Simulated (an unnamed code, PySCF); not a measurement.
Bond stretch in SH (anion, charge -1), singlet.

- UKS-B3LYP/6-31G* = unrestricted B3LYP/6-31G*, spherical d (PySCF)
- NEVPT2 = SC NEVPT2 on CASSCF(8,5)/aug-cc-pVQZ, frozen core (unnamed code)
- RMP2 = unnamed code with MP2 on RHF/aug-cc-pVQZ, frozen core
- UCCSD(T) = CCSD(T) on UHF/aug-cc-pVQZ, frozen core run with the unnamed code
- RHF/LANL2DZ = restricted Hartree-Fock/LANL2DZ, with its core potentials past Ne in PySCF

Energies are in mEh, each relative to the lowest point of its own curve near equilibrium.

```tsv
R / Å	UKS-B3LYP/6-31G*	NEVPT2	RMP2	UCCSD(T)	RHF/LANL2DZ
1.01	110.0	101.9	100.6	101.9	116.7
1.08	60.7	54.9	54.0	55.1	66.1
1.16	26.3	23.0	22.1	23.0	30.1
1.22	11.5	9.6	8.7	9.4	14.0
1.26	5.5	4.3	3.6	4.1	7.2
1.28	3.4	2.5	1.9	2.3	4.8
1.35	0.0	0.0	0.0	0.0	0.2
1.40	0.5	1.0	1.5	1.2	0.0
1.42	1.2	2.0	2.7	2.2	0.5
1.47	4.1	5.3	6.6	5.6	2.8
1.56	11.9	14.0	16.4	14.5	10.0
1.66	23.1	26.0	29.9	26.7	20.9
1.79	39.2	43.1	49.1	43.8	37.4
2.03	69.0	72.8	84.3	75.0	69.8
2.25	93.1	95.0	113.0	99.3	98.2
2.46	109.7	111.1	136.3	117.5	122.2
2.75	122.0	126.4	162.2	133.4	150.1
3.00	127.1	134.4	179.6	140.0	169.6
3.34	130.6	140.5	197.7	144.0	190.6
3.66	132.2	143.2	210.1	145.6	205.9
4.03	133.5	144.7	220.7	146.5	219.0
4.74	134.5	145.7	233.3	147.1	233.6
5.33	134.2	145.8	239.2	147.3	239.0
```

At the longest distance, 5.33 Å, RMP2 lies highest above its minimum (239.2 mEh) and UKS-B3LYP/6-31G* lowest (134.2 mEh).

The unrestricted determinant behind UKS-B3LYP/6-31G* is spin-contaminated at 2.46 to 5.33 Å (<S²> up to 1.0, against 0.00 for a pure singlet). Where the anion isn't bound against loss of the electron, the finite basis alone holds it. The restricted form behind RMP2, RHF/LANL2DZ keeps the bonding electrons paired and can't separate into open-shell fragments. The T1 diagnostic of CCSD on the restricted reference of RMP2 exceeds 0.045 at 2.46 to 5.33 Å. The unrestricted determinant behind UCCSD(T) is spin-contaminated at 2.03 to 5.33 Å (<S²> up to 1.0, against 0.00 for a pure singlet).
